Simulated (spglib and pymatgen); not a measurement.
# Ce(AlGe)2 in P-3m1

Space group P-3m1 (No. 164); a = b = 4.291 Å, c = 6.876 Å, α = β = 90.00°, γ = 120.00°

```
atom  site  symmetry       x       y       z
----  ----  --------  ------  ------  ------
Ce      1a      -3m.  0.0000  0.0000  0.0000
Al      2d       3m.  0.6667  0.3333  0.3579
Ge      2d       3m.  0.3333  0.6667  0.2644
```

Problem. Generate every atomic position in the conventional cell.

Solution. 5 atoms, in fractional coordinates:

| atom | x | y | z |
|---|---|---|---|
| Ce | 0.0000 | 0.0000 | 0.0000 |
| Al | 0.3333 | 0.6667 | 0.6421 |
| Al | 0.6667 | 0.3333 | 0.3579 |
| Ge | 0.3333 | 0.6667 | 0.2644 |
| Ge | 0.6667 | 0.3333 | 0.7356 |

The structure is the DFT-relaxed one (GGA, GGA+U or r2SCAN) of Materials Project entry mp-7101. Worked out with spglib and pymatgen to 0.01 Å.
